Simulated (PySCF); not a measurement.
Precursor series Mo Cl-CH3. Isolated molecules, 0 K electronic values unless said otherwise. One relaxed conformer stands for each flexible species; it need not be the lowest. In the def2 sets, heavy atoms carry core potentials. Quantity: redistribution energy (mixed species minus the weighted end members). Level 1: PBE-D3(BJ)/def2-TZVP // PBE-D3(BJ)/def2-SVP (PySCF). Level 2: B3LYP-D3(BJ)/def2-TZVP // PBE-D3(BJ)/def2-SVP (PySCF). B3LYP has the VWN-RPA correlation part, as in Gaussian.

```json
[
 {"case": "3 of 6 Cl replaced by CH3: [Mo(Cl)3(CH3)3]", "level 1 (kcal/mol)": "-10.5", "level 2 (kcal/mol)": "withheld"},
 {"case": "4 of 6 Cl replaced by CH3: [Mo(Cl)2(CH3)4]", "level 1 (kcal/mol)": "-8.9", "level 2 (kcal/mol)": "-13.3"},
 {"case": "5 of 6 Cl replaced by CH3: [Mo(Cl)(CH3)5]", "level 1 (kcal/mol)": "-8.7", "level 2 (kcal/mol)": "-11.2"},
 {"case": "2 of 6 Cl replaced by CH3: [Mo(Cl)4(CH3)2]", "level 1 (kcal/mol)": "-6.9", "level 2 (kcal/mol)": "-11.3"},
 {"case": "1 of 6 Cl replaced by CH3: [Mo(Cl)5(CH3)]", "level 1 (kcal/mol)": "-1.6", "level 2 (kcal/mol)": "-4.5"}
]
```

Fit level 2 = a + b·x to the 4 complete rows by least squares, with x = level 1 in kcal/mol. Give a, b and the rms residual, and predict the withheld value.

Means of the 4 rows: x̄ = -6.525, ȳ = -10.075 kcal/mol. Σ(x − x̄)² = 34.767 and Σ(x − x̄)(y − ȳ) = 38.023, so b = 1.094 and a = ȳ − b·x̄ = -2.94 kcal/mol. The rms residual is 0.82 kcal/mol. At x = -10.5 the line gives -14.4 kcal/mol, outside the range of the fitted rows. The run for 3 of 6 Cl replaced by CH3: [Mo(Cl)3(CH3)3] gave -15.2 kcal/mol, so the line is off by 0.8 kcal/mol, within twice the rms residual.

Codes: PySCF.
